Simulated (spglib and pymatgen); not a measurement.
```cif
data_In8N4Sr16
_chemical_formula_sum 'Sr16 In8 N4'
_space_group_name_H-M_alt 'I41/amd :1'
_space_group_IT_number 141
_space_group_name_Hall 'I 4bw 2bw -1bw'
_cell_length_a 5.25004
_cell_length_b 5.25004
_cell_length_c 30.66226
_cell_angle_alpha 90.000
_cell_angle_beta 90.000
_cell_angle_gamma 90.000
loop_
_atom_site_label
_atom_site_type_symbol
_atom_site_symmetry_multiplicity
_atom_site_Wyckoff_symbol
_atom_site_fract_x
_atom_site_fract_y
_atom_site_fract_z
_atom_site_occupancy
Sr1 Sr 8 e 0.00000 0.00000 0.08216 1
Sr2 Sr 8 e 0.00000 0.00000 0.25011 1
In1 In 8 e 0.00000 0.00000 0.40858 1
N1 N 4 a 0.00000 0.00000 0.00000 1
```

Question: Describe the stacking of atomic layers parallel to (001) and the surface mesh of an ideal cut.

Answer: Surface mesh 5.250 Å × 5.250 Å, angle 90.0°, area 27.56 Å². The stacking repeats (up to a lateral shift) every 15.331 Å. Layers (atoms within 0.1 Å grouped), per mesh:

```
layer  height (Å)  atoms  gap to next (Å)
-----  ----------  -----  ---------------
1            0.00  Sr2 N             2.52
2            2.52     Sr             0.28
3            2.81     In             2.06
4            4.87     In             0.28
5            5.15     Sr             2.52
6            7.67  Sr2 N             2.52
7           10.19     Sr             0.28
8           10.47     In             2.06
9           12.53     In             0.28
10          12.82     Sr             2.52
```

The structure is the DFT-relaxed one (GGA, GGA+U or r2SCAN) of Materials Project entry mp-19915. (spglib and pymatgen; tolerance 0.01 Å.)
